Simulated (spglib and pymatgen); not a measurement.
This cell was written in a non-standard basis with a shifted origin.

```cif
data_B12Ni24Y2
_chemical_formula_sum 'B12 Ni24 Y2'
_space_group_name_H-M_alt 'P 1'
_space_group_IT_number 1
_cell_length_a 12.44511
_cell_length_b 5.97692
_cell_length_c 14.44835
_cell_angle_alpha 121.249
_cell_angle_beta 155.758
_cell_angle_gamma 61.297
loop_
_space_group_symop_operation_xyz
  'x, y, z'
loop_
_atom_site_label
_atom_site_type_symbol
_atom_site_fract_x
_atom_site_fract_y
_atom_site_fract_z
_atom_site_occupancy
B1 B 0.14177 0.35826 0.34962 1
B2 B 0.06527 0.73916 0.01062 1
B3 B 0.21787 0.75376 0.66322 1
B4 B 0.72837 0.77166 0.93622 1
B5 B 0.61637 0.65966 0.32422 1
B6 B 0.02977 0.24626 0.73762 1
B7 B 0.67377 0.23746 0.84852 1
B8 B 0.68107 0.88116 0.17402 1
B9 B 0.63427 0.17016 0.57962 1
B10 B 0.64887 0.32276 0.09422 1
B11 B 0.50687 0.70696 0.49982 1
B12 B 0.15057 0.71426 0.82532 1
Ni1 Ni 0.11577 0.74466 0.19052 1
Ni2 Ni 0.28407 0.95216 0.88022 1
Ni3 Ni 0.93997 0.57486 0.33282 1
Ni4 Ni 0.85837 0.89666 0.77042 1
Ni5 Ni 0.99427 0.57956 0.54872 1
Ni6 Ni 0.44817 0.81306 0.34102 1
Ni7 Ni 0.80337 0.15626 0.06592 1
Ni8 Ni 0.82547 0.50236 0.55682 1
Ni9 Ni 0.49137 0.52966 0.90342 1
Ni10 Ni 0.41697 0.54266 0.67952 1
Ni11 Ni 0.25647 0.31736 0.81092 1
Ni12 Ni 0.69747 0.84236 0.79362 1
Ni13 Ni 0.84537 0.97106 0.60792 1
Ni14 Ni 0.54567 0.69056 0.14182 1
Ni15 Ni 0.43587 0.10396 0.53202 1
Ni16 Ni 0.07067 0.13156 0.12512 1
Ni17 Ni 0.81317 0.44806 0.70602 1
Ni18 Ni 0.57497 0.93986 0.96782 1
Ni19 Ni 0.88567 0.56256 0.11702 1
Ni20 Ni 0.23177 0.58466 0.99432 1
Ni21 Ni 0.90857 0.00706 0.48332 1
Ni22 Ni 0.38097 0.47946 0.45572 1
Ni23 Ni 0.80847 0.39376 0.86292 1
Ni24 Ni 0.64337 0.27226 0.21812 1
Y1 Y 0.33537 0.21906 0.17012 1
Y2 Y 0.16897 0.05266 0.50372 1
```

Problem. Reduce this cell to its standard setting and name the space group.

Solution. Orthorhombic, point group mm2, Pearson symbol oS76; the primitive cell holds 38 atoms. Sites, in one of the equivalent choices of origin:

Space group Cmc2₁ (No. 36); a = 9.4656 Å, b = 7.3005 Å, c = 10.9159 Å, α = β = γ = 90.00°

| atom | site | symmetry | x | y | z |
|---|---|---|---|---|---|
| Y | 4a | m.. | 0.0000 | 0.1668 | 0.9956 |
| Ni | 4a | m.. | 0.0000 | 0.4335 | 0.4183 |
| Ni | 4a | m.. | 0.0000 | 0.2199 | 0.5990 |
| Ni | 8b | 1 | 0.1308 | 0.3259 | 0.2342 |
| Ni | 8b | 1 | 0.1326 | 0.0138 | 0.7556 |
| Ni | 8b | 1 | 0.3068 | 0.0358 | 0.0678 |
| Ni | 8b | 1 | 0.1825 | 0.1866 | 0.4375 |
| Ni | 8b | 1 | 0.3689 | 0.1571 | 0.2759 |
| B | 4a | m.. | 0.0000 | 0.1629 | 0.3374 |
| B | 4a | m.. | 0.0000 | 0.5116 | 0.1556 |
| B | 8b | 1 | 0.2155 | 0.4582 | 0.3850 |
| B | 8b | 1 | 0.2933 | 0.3060 | 0.1225 |

Coordinates from mp-1202784 of the Materials Project (computed, not measured). Analysis: spglib and pymatgen, 0.01 Å.
